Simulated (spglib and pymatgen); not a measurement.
Space group Fm-3m (No. 225); a = 11.7859 Å, b = 11.7859 Å, c = 11.7859 Å, α = 90.00°, β = 90.00°, γ = 90.00°

| atom | site | symmetry | x | y | z |
|---|---|---|---|---|---|
| Cs | 8c | -43m | 0.2500 | 0.2500 | 0.2500 |
| Zr | 4a | m-3m | 0.0000 | 0.0000 | 0.0000 |
| I | 24e | 4m.m | 0.0000 | 0.0000 | 0.2441 |

Problem. Generate every atomic position in the conventional cell.

Solution. 36 atoms, in fractional coordinates:

```csv
atom,x,y,z
Cs,0.2500,0.2500,0.2500
Cs,0.2500,0.2500,0.7500
Cs,0.2500,0.7500,0.2500
Cs,0.2500,0.7500,0.7500
Cs,0.7500,0.2500,0.2500
Cs,0.7500,0.2500,0.7500
Cs,0.7500,0.7500,0.2500
Cs,0.7500,0.7500,0.7500
Zr,0.0000,0.0000,0.0000
Zr,0.0000,0.5000,0.5000
Zr,0.5000,0.0000,0.5000
Zr,0.5000,0.5000,0.0000
I,0.0000,0.0000,0.2441
I,0.0000,0.0000,0.7559
I,0.0000,0.2441,0.0000
I,0.0000,0.2559,0.5000
I,0.0000,0.5000,0.2559
I,0.0000,0.5000,0.7441
I,0.0000,0.7441,0.5000
I,0.0000,0.7559,0.0000
I,0.2441,0.0000,0.0000
I,0.2441,0.5000,0.5000
I,0.2559,0.0000,0.5000
I,0.2559,0.5000,0.0000
I,0.5000,0.0000,0.2559
I,0.5000,0.0000,0.7441
I,0.5000,0.2441,0.5000
I,0.5000,0.2559,0.0000
I,0.5000,0.5000,0.2441
I,0.5000,0.5000,0.7559
I,0.5000,0.7441,0.0000
I,0.5000,0.7559,0.5000
I,0.7441,0.0000,0.5000
I,0.7441,0.5000,0.0000
I,0.7559,0.0000,0.0000
I,0.7559,0.5000,0.5000
```

The structure is the DFT-relaxed one (GGA, GGA+U or r2SCAN) of Materials Project entry mp-1206511. (spglib and pymatgen; tolerance 0.01 Å.)
